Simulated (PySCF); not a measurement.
C2HF4, SMILES FC(F)[C](F)F (connectivity only; charge and spin as stated), charge +1, multiplicity 1. Atoms are numbered in the order given.

```xyz
7

F      1.3662    -0.0475     1.0574
C      0.7269     0.0488     0.0000
F      1.3662    -0.0475    -1.0574
C     -0.7899     0.3563     0.0000
F     -1.2960    -0.1692     1.1025
F     -1.2960    -0.1692    -1.1025
H     -0.8855     1.4698     0.0000
```
Charge +1, spin multiplicity 1.

Geometry optimised at r2SCAN-D4/def2-SVP. The multiplicity is an assumed one; other spin states were not compared. The isomer is the one that the SMILES or the coordinates give; other isomers of the formula were not compared. One conformer was computed; it need not be the lowest.

All values below come from TDDFT-LC-ωPBE/def2-SVPD run with PySCF.

Vertical excitations. Isolated molecule, no solvent. State labels are in the subgroup Cs.

| state | symmetry | energy (eV) | λ (nm) | f | main pairs |
|---|---|---|---|---|---|
| S1 | A' | 5.33 | 233 | 0.012 | HOMO→LUMO 95 % |
| S2 | A" | 7.08 | 175 | 0.002 | HOMO−1→LUMO 94 % |
| S3 | A' | 7.30 | 170 | 0.018 | HOMO−2→LUMO 91 % |
| S4 | A" | 7.59 | 163 | 0.000 | HOMO−3→LUMO 90 % |
| S5 | A" | 8.39 | 148 | 0.000 | HOMO−4→LUMO 88 % |
| S6 | A' | 9.12 | 136 | 0.001 | HOMO−5→LUMO 89 % |
| S7 | A" | 10.29 | 121 | 0.104 | HOMO−6→LUMO 90 % |
| S8 | A' | 10.99 | 113 | 0.000 | HOMO→LUMO+1 61 %, HOMO−8→LUMO 25 % |
| S9 | A" | 11.10 | 112 | 0.003 | HOMO→LUMO+2 84 % |
| S10 | A" | 11.17 | 111 | 0.003 | HOMO−7→LUMO 93 % |
| T1 | A' | 4.52 | 274 | 0 | HOMO→LUMO 89 % |
| T2 | A' | 6.90 | 180 | 0 | HOMO−2→LUMO 85 % |
| T3 | A" | 6.97 | 178 | 0 | HOMO−1→LUMO 90 % |
| T4 | A" | 7.45 | 166 | 0 | HOMO−3→LUMO 78 % |
Triplets are in the Tamm–Dancoff approximation, which puts them higher than full response would, so one can lie above its singlet here.
